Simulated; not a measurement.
Species: C$_{2}$H$_{2}$, charge 0, multiplicity 1. 
Geometry from a B3LYP-D3(BJ)/def2-TZVP optimisation:
```
C
C 1 1.2908
H 1 1.0874 2 120.46
H 1 1.0874 3 119.08 2 180.00
```
Charge 0, spin multiplicity 1.

Basis-set convergence of Hartree-Fock and MP2 correlation energies (hartree) with the program. Valence correlation only, unless marked. Spin-orbit coupling is left out. No relativistic terms.

The Hartree-Fock reference is unstable (checked in the largest basis), which strains HF and MP2. 

```
basis       functions      E(HF)  E(corr, MP2)
----------  ---------  ---------  ------------
def2-SVP           38  -76.70505      -0.22973
def2-TZVPP         90  -76.79646      -0.28087
def2-QZVPP        174  -76.79970      -0.29988
```

Extrapolating the two largest sets (X = 3 and 4) as X^-3: E(corr) = (64·(-0.29988) - 27·(-0.28087))/37 = -0.3138 Eh, an estimate of the basis-set limit. The largest set recovers 95.6 % of it, the smallest 73.2 %.
